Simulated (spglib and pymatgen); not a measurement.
Film: TmAu, Cmcm (No. 63), a = 3.6495 Å, b = 10.7778 Å, c = 4.5877 Å, α = β = γ = 90.00°.

Substrate: CaF2, Fm-3m (No. 225), a = b = c = 5.5160 Å, α = β = γ = 90.00°; face (110).

Question: Find a small coincidence cell for low-index faces of TmAu on CaF2 (110), and its misfit.

Answer: One answer among several that fit: lattice matching after Zur and McGill, cells up to 250 Å², about 3 % in length and 1 % in angle, strain as put on the film; geometry alone, chemistry at the interface ignored.

```csv
film face,film meshes,substrate meshes,area (Å²),side 1 (Å),side 2 (Å),angle (°),strain 1 (%),strain 2 (%)
(100),none,–,–,–,–,–,–,–
(010),none,–,–,–,–,–,–,–
(001),11,10,215.2,13.51,16.55,74.2,-2.5,+1.7
(110),none,–,–,–,–,–,–,–
```

CaF2: The structure is the DFT-relaxed one (GGA, GGA+U or r2SCAN) of Materials Project entry mp-2741.

Coordinates from mp-1017507 of the Materials Project (computed, not measured). By spglib and pymatgen, symprec 0.01 Å.
